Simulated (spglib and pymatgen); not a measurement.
Space group Pnma (No. 62); a = 12.7144 Å, b = 10.9728 Å, c = 6.8041 Å, α = 90.00°, β = 90.00°, γ = 90.00°

```csv
atom,site,symmetry,x,y,z
Y,4c,.m.,0.0559,0.2500,0.6527
Y,8d,1,0.1435,0.5028,0.1080
In,4c,.m.,0.0026,0.2500,0.1203
In,4c,.m.,0.2493,0.2500,0.3487
In,4c,.m.,0.2123,0.7500,0.3740
In,8d,1,0.4032,0.0446,0.1242
```

Question: Compute the powder pattern for Mo Kα radiation (λ = 0.71073 Å).

Answer: Simulated powder pattern, Mo Kα, λ = 0.71073 Å (kinematic, ideal powder, no thermal factors, no anomalous dispersion; the 30 strongest lines at most, above 1 %, up to 2θ = 45°):

```json
[
 {"2θ (°)": "12.87", "I/Imax (%)": "11", "hkl": "(230)"},
 {"2θ (°)": "12.96", "I/Imax (%)": "19", "hkl": "(112)"},
 {"2θ (°)": "13.37", "I/Imax (%)": "6.9", "hkl": "(410)"},
 {"2θ (°)": "13.57", "I/Imax (%)": "25", "hkl": "(321)"},
 {"2θ (°)": "14.18", "I/Imax (%)": "23", "hkl": "(401)"},
 {"2θ (°)": "14.48", "I/Imax (%)": "100", "hkl": "(122)"},
 {"2θ (°)": "14.85", "I/Imax (%)": "94", "hkl": "(420)"},
 {"2θ (°)": "14.89", "I/Imax (%)": "62", "hkl": "(040)"},
 {"2θ (°)": "15.40", "I/Imax (%)": "73", "hkl": "(302)"},
 {"2θ (°)": "15.93", "I/Imax (%)": "9.1", "hkl": "(331)"},
 {"2θ (°)": "16.72", "I/Imax (%)": "48", "hkl": "(132)"},
 {"2θ (°)": "17.04", "I/Imax (%)": "15", "hkl": "(430)"},
 {"2θ (°)": "18.07", "I/Imax (%)": "12", "hkl": "(431)"},
 {"2θ (°)": "20.44", "I/Imax (%)": "15", "hkl": "(512)"},
 {"2θ (°)": "20.61", "I/Imax (%)": "11", "hkl": "(441)"},
 {"2θ (°)": "21.48", "I/Imax (%)": "36", "hkl": "(342)"},
 {"2θ (°)": "23.37", "I/Imax (%)": "15", "hkl": "(701)+(333)"},
 {"2θ (°)": "24.12", "I/Imax (%)": "20", "hkl": "(004)"},
 {"2θ (°)": "25.70", "I/Imax (%)": "10", "hkl": "(162)"},
 {"2θ (°)": "25.91", "I/Imax (%)": "11", "hkl": "(460)+(712)"},
 {"2θ (°)": "26.72", "I/Imax (%)": "11", "hkl": "(722)"},
 {"2θ (°)": "26.82", "I/Imax (%)": "6.9", "hkl": "(811)"},
 {"2θ (°)": "27.54", "I/Imax (%)": "16", "hkl": "(552)"},
 {"2θ (°)": "27.61", "I/Imax (%)": "8.7", "hkl": "(821)"},
 {"2θ (°)": "27.82", "I/Imax (%)": "13", "hkl": "(741)+(353)"},
 {"2θ (°)": "28.44", "I/Imax (%)": "26", "hkl": "(424)"},
 {"2θ (°)": "28.46", "I/Imax (%)": "16", "hkl": "(044)"},
 {"2θ (°)": "29.09", "I/Imax (%)": "13", "hkl": "(172)+(163)"},
 {"2θ (°)": "32.78", "I/Imax (%)": "7.3", "hkl": "(743)+(480)"},
 {"2θ (°)": "41.11", "I/Imax (%)": "7.8", "hkl": "(11 2 3)+(745)"}
]
```

Coordinates from mp-1199503 of the Materials Project (computed, not measured). By spglib and pymatgen, symprec 0.01 Å.
